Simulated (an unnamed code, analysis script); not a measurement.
# Ba2CoWO6: anisotropy, cost against accuracy, part 2 of 2

Wanted: the easy axis, the anisotropy energy and the orbital moments of Ba2CoWO6, with the cost of each level.

unnamed code; PBE with U = 3.5 eV on Co d, PAW set soft_2.

So far. Step 2 (Starting state): The run ends ferromagnetic, with a net moment of 3 μB a cell. With one Co atom carrying the moment, parallel order of its images is forced by the cell, not found.

**3. Moments along [001], mesh 2×2×2**

Level of this step: unnamed-code DFT on spinors with self-consistent spin-orbit coupling, moments typed along an axis; PBE+U, PAW default (unnamed code).

Spin–orbit coupling ties the moments to the lattice. One self-consistent run is made for each direction, alike in all else.

input.yaml reads:

```yaml
crystal:
  lattice:
    - [0.0, 4.053995, 4.053995]
    - [4.053995, 0.0, 4.053995]
    - [4.053995, 4.053995, 0.0]
  atoms:
    - { symbol: Ba, position: [0.25, 0.25, 0.25] }
    - { symbol: Ba, position: [0.75, 0.75, 0.75] }
    - { symbol: Co, position: [0.0, 0.0, 0.0], spin: 2.6, spin_axis: [0.0, 0.0, 1.0] }
    - { symbol: W, position: [0.5, 0.5, 0.5] }
    - { symbol: O, position: [0.7375, 0.2625, 0.2625] }
    - { symbol: O, position: [0.2625, 0.7375, 0.2625] }
    - { symbol: O, position: [0.2625, 0.7375, 0.7375] }
    - { symbol: O, position: [0.7375, 0.2625, 0.7375] }
    - { symbol: O, position: [0.2625, 0.2625, 0.7375] }
    - { symbol: O, position: [0.7375, 0.7375, 0.2625] }
kpoints:
  mp_grid: { grid: [2, 2, 2] }
hamiltonian:
  xc: pbe
  hubbard: { sites: [{ species: Co, l: d, u_eff: 3.5 }] }
scf:
  occupations: { method: fermi_dirac, width: 0.05 }
  max_iter: 120
  convergence: { dr2_threshold: 1.0e-08 }
basis:
  ecutwfc: 420.0
magnetization:
  noncollinear: true
  spin_orbit: true
output:
  hubbard: { sites: [{ species: Co, l: d }, { species: W, l: d }] }
checkpoint:
  read: start
  write: ck
  compress: false
  write_wavefunctions: false
  write_every: 100000
```

Launch:

```console
$ dft run input.yaml --threads 1 --pin off --max-ram 2560MiB --backend cpu --events-out ev --progress --plain --runs-dir out
```

Numbers of over 12 decimals in the logs are rounded to 6 here.

The program printed:

```text
Warning: checkpoint.read: spin treatment differs: saved collinear, current noncollinear; the saved charge density seeds this run and the saved magnetisation is not carried: the magnetisation starts from this deck's starting moments; the saved density holds an absolute magnetisation of 3.1e0 μB; saved orbitals, DFT+U occupations, PAW projector densities and the kinetic-energy density are not carried
Warning: checkpoint.read: this run does not keep the saved density whole: its symmetry group (8 unitary and 8 antiunitary operations, among those of the magnetic group BNS 139.537 as this input orients it) does not hold it: RMS lost 2.67e-2 e/Å³; density tolerance 1.0e-4; the SCF starts from the saved density, and no density that it builds holds that part; to read the state as it was made, give this input the starting moments and other settings that lowered the symmetry of the run that wrote it (that run's record.json, where it wrote one, keeps its input and symmetry notices), where this input takes them, or set crystal.symmetry.detect: [rest of the remark cut]
[...]
Crystal: 10 atoms, lattice volume = 133.254 Å³
Basis set: ecut = 420 eV, 2637 PW (Γ)
Bands: 108, of which v1, the nominal top of the filled ones, is band 87 counted from 1 (86 counted from 0)
Symmetry: 8 space group operations + 8 with time reversal
[...]
k-points: 4 of 8
Projection manifold: j_resolved (fully-relativistic pseudo-atomic orbitals)
[...]
Starting moments: Σ|m| = 2.6 μB on 1 of 10 sites
[...]
SCF iter   1: F=—  HF=-30854.250201 eV  |F-HF|=—  |Δ(HF+E_count)|=         —  Δρ=3.72e-2  dr2=3.17e-1  dr2_m=4.22e-1  ethr=3.64e-4  |M|=2.99e0 ∫|m|=3.05e0 μB  |m|>n=0.0e0 m-floor=0.0e0 τ_xc=0.0e0 mc-row=0.0e0  β_m=1.00  ⟨swp⟩=3.2  Hψ=2810  notcnv=0
[...]
spin=Noncollinear: Resta preconditioning applied to the charge; magnetization (m_x, m_y, m_z) channels mix plain (no charge-response kernel on spin).
SCF iter   2: F=—  HF=-30854.661553 eV  |F-HF|=—  |Δ(HF+E_count)|=   4.11e-1  Δρ=1.13e-2  dr2=2.69e-2  dr2_m=3.88e-2  ethr=3.64e-4  |M|=3.00e0 ∫|m|=3.16e0 μB  |m|>n=0.0e0 m-floor=0.0e0 τ_xc=8.6e-4 mc-row=0.0e0  β_m=1.00  ⟨swp⟩=3.0  Hψ=1188  notcnv=0
[...]
spin=Noncollinear: Kerker preconditioning applied to the charge; magnetization (m_x, m_y, m_z) channels mix plain (no charge-response kernel on spin).
SCF iter   3: F=—  HF=-30855.010276 eV  |F-HF|=—  |Δ(HF+E_count)|=   3.49e-1  Δρ=7.83e-3  dr2=2.15e-2  dr2_m=9.10e-3  ethr=3.09e-5  |M|=3.00e0 ∫|m|=3.16e0 μB  |m|>n=0.0e0 m-floor=0.0e0 τ_xc=1.7e-3 mc-row=0.0e0  β_m=1.00  ⟨swp⟩=2.2  Hψ=876  notcnv=0  defer=5
[...]
SCF iter  26: F=-30856.087156 eV  HF=-30856.087156 eV  |F-HF|=8.19e-9  |Δ(HF+E_count)|=   2.08e-9  Δρ=2.65e-6  dr2=8.19e-9  dr2_m=1.12e-10  ethr=1.62e-12  |M|=2.98e0 ∫|m|=3.03e0 μB  |m|>n=0.0e0 m-floor=0.0e0 τ_xc=6.6e-3 mc-row=0.0e0  ⟨swp⟩=2.0  Hψ=1214  notcnv=0
SCF 1 converged in 26 iterations: F = -30856.087156 eV  dr2 = 8.19e-9
[...]
SCF converged after 26 iterations
an eigenvalue changed by more than its tolerance at an iteration that met the thresholds in force, so the SCF went on 2 times, its first undamped step at iteration 25: the last check found none over its tolerance
Magnetization: |M| = 2.9823 μB,  M = (+0.0000, -0.0000, +2.9823) μB
Absolute magnetization: 3.0323 μB (∫|m|, with the PAW one-centre terms)
  site 0: m = (-0.0000, +0.0000, -0.0014) μB, |m| = 0.0014 μB  (R = 1.18 Å)
  site 1: m = (+0.0000, +0.0000, -0.0014) μB, |m| = 0.0014 μB  (R = 1.18 Å)
  site 2: m = (+0.0000, +0.0000, +2.5852) μB, |m| = 2.5852 μB  (R = 0.88 Å)
  site 3: m = (+0.0000, +0.0000, +0.0127) μB, |m| = 0.0127 μB  (R = 0.79 Å)
  site 4: m = (+0.0000, +0.0000, +0.0364) μB, |m| = 0.0364 μB  (R = 0.79 Å)
  site 5: m = (+0.0000, -0.0000, +0.0364) μB, |m| = 0.0364 μB  (R = 0.79 Å)
  site 6: m = (+0.0000, +0.0000, +0.0364) μB, |m| = 0.0364 μB  (R = 0.79 Å)
  site 7: m = (+0.0000, -0.0000, +0.0364) μB, |m| = 0.0364 μB  (R = 0.79 Å)
  site 8: m = (+0.0000, +0.0000, +0.0460) μB, |m| = 0.0460 μB  (R = 0.79 Å)
  site 9: m = (+0.0000, +0.0000, +0.0460) μB, |m| = 0.0460 μB  (R = 0.79 Å)
Free energy (F): -30856.087156 eV
[...]
Internal energy: -30856.087156 eV  (E = F + TS)
E sigma→0 (E₀):  -30856.087156 eV
Entropy (-TS):   -0.000000 eV (-0.000 meV/atom)
Fermi energy:    11.823139 eV
[...]
--- Hubbard shell moments (per corrected site; Tr N, ν in electrons; μ in μ_B) ---
  shell 0: Tr N=7.2601  μ_S=(-0.0000, -0.0000, +2.6750)  μ_L=(-0.0000, +0.0000, +1.0555)  μ=(-0.0000, +0.0000, +3.7305)  ν=0.1097 along (-0.000, -0.000, +1.000)
--- Band table (eV) ---
  k-point 0: bands = [... 83 lower, 10.4425, 10.4609, 10.4617, 10.4907, 12.5661, 13.8846, 14.0113, 14.0663, ... 17 higher]
  k-point 1: bands = [... 83 lower, 10.4508, 10.5922, 10.8411, 11.0030, 13.3199, 13.8894, 13.9056, 13.9971, ... 17 higher]
  k-point 2: bands = [... 83 lower, 10.3491, 10.4074, 10.4338, 10.9028, 12.9535, 13.6407, 14.0954, 14.1037, ... 17 higher]
  k-point 3: bands = [... 83 lower, 9.9916, 10.4058, 10.4417, 10.9349, 13.4701, 13.7201, 13.7924, 14.2784, ... 17 higher]
Occupation matrices written to <dir>
--- Occupation matrices: 2 shells (run DFT+U table (all-electron-ortho-atomic); ε = 9.82e-4) ---
  Co2 d_3D: site group Oh (m-3m)
  Co2 d_3D spinor Tr n = 7.2601  λ = 0.064 0.121 0.137 0.980 0.985 0.993 0.995 0.995 0.996 0.996  [xz 0.50 (T2g 1.00) E5/2g(0.71) | x2-y2 1.00 (Eg 1.00) G3/2g(1.00) | z2 1.00 (Eg 1.00) G3/2g(1.00) | xz 0.50 (T2g 1.00) G3/2g(1.00) | xy 1.00 (T2g 1.00) G3/2g(0.68) | xy 0.92 (T2g 0.93) G3/2g(0.75) | 4× xz 0.25 (T2g 0.52) G3/2g(0.82)]
  W3 d_5D: site group Oh (m-3m)
  W3 d_5D spinor Tr n = 3.8522  λ = 0.362 0.364 0.373 0.377 0.378 0.380 0.399 0.404 0.408 0.409  [xz 0.37 (T2g 1.00) E5/2g(0.99) | xz 0.42 (T2g 0.99) E5/2g(0.94) | z2 0.46 (T2g 0.54) G3/2g(1.00) | x2-y2 0.57 (Eg 0.57) G3/2g(0.95) | xy 0.53 (T2g 0.69) G3/2g(0.99) | z2 0.41 (T2g 0.59) G3/2g(1.00) | z2 0.54 (Eg 0.54) G3/2g(1.00) | xy 0.46 (T2g 0.59) G3/2g(0.99) | 2× x2-y2 0.34 (Eg 0.64) G3/2g(1.00)]
  Tr n, λ and their labels are of the run-group-symmetrised matrices; stabiliser: 16 of 96 elements of G0×{1,Θ} (closed), max defect 3.2e-15 at τ = 2.1e-4
```

Elapsed: 78 s, on 1 thread of Arm Neoverse V2, shared host; peak memory 0.95 GiB.

It ends ferromagnetic, with 2.59 μB on the largest site. The orbital moment of Co no. 3 has a size of 1.1 μB.

Orbital moment of the d or f shell by atom:

```tsv
atom	x (μB)	y (μB)	z (μB)	size
Co3	0.00	0.00	1.06	1.06
W4	0.00	0.00	0.01	0.01
```

**4. Moments along [110], mesh 2×2×2**

Edit input.yaml of step 3 so:

```diff
@@ -8,3 +8,3 @@
     - { symbol: Ba, position: [0.75, 0.75, 0.75] }
-    - { symbol: Co, position: [0.0, 0.0, 0.0], spin: 2.6, spin_axis: [0.0, 0.0, 1.0] }
+    - { symbol: Co, position: [0.0, 0.0, 0.0], spin: 2.6, spin_axis: [0.707107, 0.707107, 0.0] }
     - { symbol: W, position: [0.5, 0.5, 0.5] }
```

The program printed:

```text
[...]
Crystal: 10 atoms, lattice volume = 133.254 Å³
Basis set: ecut = 420 eV, 2637 PW (Γ)
Bands: 108, of which v1, the nominal top of the filled ones, is band 87 counted from 1 (86 counted from 0)
Symmetry: 4 space group operations + 4 with time reversal
[...]
k-points: 5 of 8 (time reversal used)
[...]
W3 d_5D: site group Oh (m-3m)
  W3 d_5D spinor Tr n = 3.8504  λ = 0.363 0.364 0.373 0.374 0.378 0.381 0.400 0.401 0.407 0.409  [2× xz 0.37 (T2g 1.00) E5/2g(0.97) | 2× z2 0.23 (T2g 0.54) G3/2g(1.00) | 2× xy 0.27 (T2g 0.63) G3/2g(0.98) | 2× z2 0.28 (Eg 0.54) G3/2g(1.00) | 2× z2 0.32 (Eg 0.64) G3/2g(1.00)]
[...]
[key lines of the parts left out:]
SCF converged after 24 iterations
Magnetization: |M| = 2.9913 μB,  M = (+2.1152, +2.1152, +0.0000) μB
Free energy (F): -30856.246704 eV
Fermi energy:    11.951621 eV
```

Elapsed: 80 s, on 1 thread; peak memory 0.96 GiB.

It ends ferromagnetic, with 2.60 μB on the largest site. The orbital moment of Co no. 3 has a size of 0.23 μB.

Between step 3 and this run (direction [110]) the value for the largest orbital moment of the d or f shell moves from 1.06 μB to 0.228 μB (-78 %).

**5. Moments along [111], mesh 2×2×2**

Edit input.yaml of step 4 so:

```diff
@@ -8,3 +8,3 @@
     - { symbol: Ba, position: [0.75, 0.75, 0.75] }
-    - { symbol: Co, position: [0.0, 0.0, 0.0], spin: 2.6, spin_axis: [0.707107, 0.707107, 0.0] }
+    - { symbol: Co, position: [0.0, 0.0, 0.0], spin: 2.6, spin_axis: [0.57735, 0.57735, 0.57735] }
     - { symbol: W, position: [0.5, 0.5, 0.5] }
```

The program printed:

```text
[...]
Crystal: 10 atoms, lattice volume = 133.254 Å³
Basis set: ecut = 420 eV, 2637 PW (Γ)
Bands: 108, of which v1, the nominal top of the filled ones, is band 87 counted from 1 (86 counted from 0)
Symmetry: 6 space group operations + 6 with time reversal
[...]
k-points: 4 of 8
Projection manifold: j_resolved (fully-relativistic pseudo-atomic orbitals)
[...]
k-point 3: bands = [... 83 lower, 10.4147, 10.4228, 10.8395, 11.0057, 13.8337, 13.8901, 13.9090, 14.0000, ... 17 higher]
Occupation matrices written to <dir>
[...]
Co2 d_3D: site group Oh (m-3m)
  Co2 d_3D spinor Tr n = 7.2461  λ = 0.053 0.124 0.126 0.984 0.985 0.994 0.994 0.995 0.995 0.997  [xz 0.33 (T2g 1.00) G3/2g(0.63) | 2× z2 0.48 (Eg 0.96) G3/2g(0.98) | 2× xz 0.32 (T2g 0.96) G3/2g(0.69) | 5× xz 0.20 (T2g 0.60) G3/2g(0.80)]
  W3 d_5D: site group Oh (m-3m)
[...]
[key lines of the parts left out:]
SCF converged after 13 iterations
Magnetization: |M| = 2.9861 μB,  M = (+1.7240, +1.7240, +1.7240) μB
Free energy (F): -30856.265104 eV
Fermi energy:    11.954013 eV
```

Run time: 45 s. Hardware: 1 thread; peak memory 0.94 GiB.

It ends ferromagnetic, with 2.59 μB on the largest site. The orbital moment of Co no. 3 has a size of 0.16 μB.

Between step 3 and this run (direction [111]) the value for the largest orbital moment of the d or f shell moves from 1.06 μB to 0.160 μB (-85 %).

**6. Moments along [001], mesh 3×3×3**

The anisotropy is a small difference of large sums over k, so the mesh is changed to 3×3×3.

Edit input.yaml of step 5 so:

```diff
@@ -8,3 +8,3 @@
     - { symbol: Ba, position: [0.75, 0.75, 0.75] }
-    - { symbol: Co, position: [0.0, 0.0, 0.0], spin: 2.6, spin_axis: [0.57735, 0.57735, 0.57735] }
+    - { symbol: Co, position: [0.0, 0.0, 0.0], spin: 2.6, spin_axis: [0.0, 0.0, 1.0] }
     - { symbol: W, position: [0.5, 0.5, 0.5] }
@@ -17,3 +17,3 @@
 kpoints:
-  mp_grid: { grid: [2, 2, 2] }
+  mp_grid: { grid: [3, 3, 3] }
 hamiltonian:
```

The program printed:

```text
[...]
Crystal: 10 atoms, lattice volume = 133.254 Å³
Basis set: ecut = 420 eV, 2637 PW (Γ)
Bands: 108, of which v1, the nominal top of the filled ones, is band 87 counted from 1 (86 counted from 0)
Symmetry: 8 space group operations + 8 with time reversal
[...]
k-points: 6 of 27
[...]
k-point 2: bands = [... 83 lower, 10.3253, 10.3842, 10.4030, 10.8117, 12.9278, 13.6947, 14.0887, 14.1411, ... 17 higher]
  k-point 5: bands = [... 83 lower, 10.1565, 10.3624, 10.6839, 10.7899, 13.3782, 13.8738, 13.8831, 14.1463, ... 17 higher]
Occupation matrices written to <dir>
[...]
Co2 d_3D: site group Oh (m-3m)
[...]
W3 d_5D: site group Oh (m-3m)
[...]
[key lines of the parts left out:]
SCF converged after 22 iterations
Magnetization: |M| = 2.9840 μB,  M = (+0.0000, -0.0000, +2.9840) μB
Free energy (F): -30856.296422 eV
Fermi energy:    11.761879 eV
```

Wall time 88 s (1 thread); peak memory 1 GiB.

It ends ferromagnetic, with 2.59 μB on the largest site. The orbital moment of Co no. 3 has a size of 1.1 μB.

**7. Force theorem on 3×3×3**

The force theorem adds spin–orbit coupling to the states of one collinear run, with charge and longitudinal magnetisation frozen, and gives all directions at once.

input.yaml, the sections that differ from step 6:

```yaml
crystal:
  lattice:
    - [0.0, 4.053995, 4.053995]
    - [4.053995, 0.0, 4.053995]
    - [4.053995, 4.053995, 0.0]
  atoms:
    - { symbol: Ba, position: [0.25, 0.25, 0.25] }
    - { symbol: Ba, position: [0.75, 0.75, 0.75] }
    - { symbol: Co, position: [0.0, 0.0, 0.0], spin: 2.6 }
    - { symbol: W, position: [0.5, 0.5, 0.5] }
    - { symbol: O, position: [0.7375, 0.2625, 0.2625] }
    - { symbol: O, position: [0.2625, 0.7375, 0.2625] }
    - { symbol: O, position: [0.2625, 0.7375, 0.7375] }
    - { symbol: O, position: [0.7375, 0.2625, 0.7375] }
    - { symbol: O, position: [0.2625, 0.2625, 0.7375] }
    - { symbol: O, position: [0.7375, 0.7375, 0.2625] }
magnetization:
  spin_polarized: true
output:
  eigenstates:
    nscf_kmesh: { grid: [3, 3, 3] }
    top_band: c77
    magnetocrystalline_anisotropy:
      directions:
        - [0.0, 0.0, 1.0]
        - [0.707107, 0.707107, 0.0]
        - [0.57735, 0.57735, 0.57735]
checkpoint:
  read: start
# kpoints, hamiltonian, scf, basis: as in step 6
```

The program printed:

```text
Warning: checkpoint.read: spin seed differs: saved <digest>, current <digest>; the loaded state replaces the seed-built initial guess (but the starting_ns of a DFT+U solve that opens without the state's occupation matrices), so the run may converge into the producing seed's basin, or, where the symmetry group that follows from this deck's starting moments and starting_ns does not hold the saved magnetisation, lose th [...]
checkpoint.read: the saved state is not known to keep all of this run's symmetry; the run is made under 12 of its 48 symmetry operations, on 6 k-points of its mesh in the place of 4
[...]
Crystal: 10 atoms, lattice volume = 133.254 Å³
Basis set: ecut = 420 eV, 2637 PW (Γ)
Bands: 55, of which v1, the nominal top of the filled ones, is band 44 counted from 1 (43 counted from 0)
Symmetry: 12 space group operations
k-points: 6 of 27
[...]
Stability of the state it starts from, as read at its close in the collinear treatment: not read negative (lowest Ritz value 0.43 of the free energy's curvature over one without interaction, by its minimisation under the symmetry group of the SCF that read it); nothing settles its magnetic order
[...]
SCF iter   6: F=-30822.079705 eV  HF=-30822.079705 eV  |F-HF|=1.07e-9  |Δ(HF+E_count)|=   4.83e-9  Δρ=8.41e-7 (↑7.25e-7 ↓8.41e-7)  dr2=1.85e-9  dr2_m=1.22e-10  M=3.000 μB ∫|m|=3.052 μB  ethr=1.15e-11  ⟨swp⟩=5.4  Hψ=2053  notcnv=0
SCF 1 converged in 6 iterations: F = -30822.079705 eV  dr2 = 1.85e-9
[...]
Symmetry: 4 space group operations
k-points: 10 of 27
[...]
NSCF: frozen V_eff on 6 k-points
Magnetocrystalline anisotropy: 0 of 6 k-points coupled
Magnetocrystalline anisotropy: 6 of 6 k-points coupled
SCF converged after 6 iterations
Magnetization: 3.0000 μB (45.0000 up, 42.0000 down)
Absolute magnetization: 3.0507 μB (∫|ρ↑−ρ↓|, with the PAW one-centre terms)
[...]
Per-site moments (μB) at R_I (Å): [(-0.00132831, 1.183214), (-0.00132831, 1.183214), (2.604573, 0.877943), (0.015576, 0.794330), (0.036149, 0.794330), (0.036149, 0.794330), (0.036149, 0.794330), (0.036149, 0.794330), (0.036149, 0.794330), (0.036149, 0.794330)]
Free energy (F): -30822.079705 eV
[...]
Internal energy: -30822.079705 eV  (E = F + TS)
E sigma→0 (E₀):  -30822.079705 eV
Fermi energy:    11.864435 eV
[...]
--- Band table (eV; the first three rows and the last of 12) ---
  k-point 0 ↑: bands = [... 40 lower, 10.0638, 10.0638, 10.3867, 10.3867, 10.4014, 13.9920, 14.0531, 14.0531, ... 7 higher]
  k-point 1 ↑: bands = [... 40 lower, 9.9432, 9.9595, 10.1338, 10.7091, 10.7205, 14.0143, 14.0679, 14.0889, ... 7 higher]
  k-point 2 ↑: bands = [... 40 lower, 9.6047, 10.0477, 10.1472, 10.1592, 10.3563, 13.7637, 14.4241, 14.4342, ... 7 higher]
  k-point 5 ↓: bands = [... 40 lower, 10.3796, 10.7165, 13.6731, 14.0602, 14.3932, 14.3996, 14.6665, 14.8836, ... 7 higher]
Occupation matrices written to <dir>
```

Elapsed: 3.6 min, on 1 thread; peak memory 0.74 GiB.

magnetocrystalline_anisotropy.tsv:

```text
# direction_x	direction_y	direction_z	energy_mev	energy_tetrahedra_mev	beyond_first_order_mev	atom_0_mev	atom_1_mev	atom_2_mev	atom_3_mev	atom_4_mev	atom_5_mev	atom_6_mev	atom_7_mev	atom_8_mev	atom_9_mev	orbital_0_along_direction_mub	orbital_1_along_direction_mub	orbital_2_along_direction_mub	orbital_3_along_direction_mub	orbital_4_along_direction_mub	orbital_5_along_direction_mub	orbital_6_along_direction_mub	orbital_7_along_direction_mub	orbital_8_along_direction_mub	orbital_9_along_direction_mub
# format = dft-magnetocrystalline-anisotropy/3
# nscf_kmesh_grid = 3 3 3
# nscf_kmesh_shift = 0 0 0
# n_bands = 121
# occupation_method = fermi_dirac
# smearing_width_ev = 0.05
# xc_rung = gga
# a1_ang = 0 4.05399 4.05399
# a2_ang = 4.05399 0 4.05399
# a3_ang = 4.05399 4.05399 0
# atom = 0 Ba 0.25 0.25 0.25
# atom = 1 Ba 0.75 0.75 0.75
# atom = 2 Co 0 0 0
# atom = 3 W 0.5 0.5 0.5
# atom = 4 O 0.7375 0.2625 0.2625
# atom = 5 O 0.2625 0.7375 0.2625
# atom = 6 O 0.2625 0.7375 0.7375
# atom = 7 O 0.7375 0.2625 0.7375
# atom = 8 O 0.2625 0.2625 0.7375
# atom = 9 O 0.7375 0.7375 0.2625
# kernel_functional = own
# kernel_scale = 1.03152
# goldstone_residual = 0.0138949
# bands_end_over_fermi_ev = 29.5189
# easy_direction_run = 2
# easy_direction_tetrahedra = 2
0	0	1	0	0	0.0595121	0	0	0	0	0	0	0	0	0	0	0.000134862	0.000134862	0.189021	-0.000886943	-0.00124205	-0.00124205	-0.00124205	-0.00124205	0.000679164	0.000679164
0.707107	0.707107	0	-0.287396	-0.287396	0.0481067	-0.000102268	-0.000102278	-0.265642	-0.0536312	0.00107492	0.00107492	0.00107492	0.00107492	0.00369129	0.00369129	0.00011753	0.00011753	0.174622	-0.000788162	-0.000383071	-0.000383071	-0.000383071	-0.000383071	-0.00139853	-0.00139853
0.57735	0.57735	0.57735	-0.580491	-0.580491	0.040235	-0.00020636	-0.000206368	-0.535402	-0.108201	0.00418413	0.00418413	0.00418413	0.00418413	0.0033488	0.0033488	0.000100476	0.000100476	0.160673	-0.000679321	-0.000844259	-0.000844259	-0.000844259	-0.000844259	-0.000844259	-0.000844259
```

The spin–orbit runs not shown (2) differ from those above in the direction alone.

**8. Spin and orbital moments**

Atoms are numbered from 1 in the order of the input (the log counts from 0); those that repeat these sizes, with either sign, are left out. Spin and orbital moments of the d and f shells:

```tsv
method	basis	mesh	direction	atom	shell spin along it (μB)	orbital moment along it (μB)
self-consistent	PAW	2x2x2	[001]	Co no. 3	2.675	1.056
self-consistent	PAW	2x2x2	[001]	W no. 4	0.0068	0.0073
self-consistent	PAW	2x2x2	[110]	Co no. 3	2.696	0.2283
self-consistent	PAW	2x2x2	[111]	Co no. 3	2.692	0.1605
self-consistent	PAW	3x3x3	[001]	Co no. 3	2.676	1.057
self-consistent	PAW	3x3x3	[001]	W no. 4	0.0106	0.0073
self-consistent	PAW	3x3x3	[110]	Co no. 3	2.697	0.2289
self-consistent	PAW	3x3x3	[111]	Co no. 3	2.692	0.1611
```

**9. Outcome**

```
shell spin of Co no. 3, moments [110]                    : 2.70 μB
orbital moment of Co no. 3 along its axis, moments [110] : 0.229 μB
```

On Co no. 3 the orbital moment is parallel to the spin and runs from 0.16 to 1.1 μB over directions and meshes. Between directions the runs differ in their moments or in the partial filling of levels by more than a turn of the moments should cause, so their energies are not subtracted and no easy axis is named. The runs on the finest mesh spread over 178 meV a cell. Only this order was carried on, and the real compound can order otherwise. The computed spin is that inside the atom's sphere, and the spin state or order of the run can differ from the sample's. Where the measured value is a saturation moment an atom, the cell's net moment is the closer match: 3 μB a magnetic atom.

Calculation against experiment:

| quantity | measured | spin moment (collinear run) | spin plus orbital moment (spin–orbit run) |
| --- | --- | --- | --- |
| moment (Co) (μB) | 2 | 2.60 (+30.2 %) | 2.75 (+37.7 %) |

Measured values from arxiv:2408.08680 (2024).

**Verdict.** For the moment, of the levels listed nearest comes spin moment (collinear run) (+30.2 %) and farthest spin plus orbital moment (spin–orbit run) (+37.7 %). No cell relaxation is part of this session.

[Logs and program files are shortened in this print: banners, set-up blocks, solver, clock and traceback lines can be left out without a mark of their own.]

[Logs are printed without paths, hosts, clocks, repeated set-up lines and the standing remarks that a program may print on its own settings, such as how far it seeks lower states.]

[Hosts, paths, dates, database ids (printed as entryN), source tags and the programs' standing remarks are cut or masked in the printed files.]
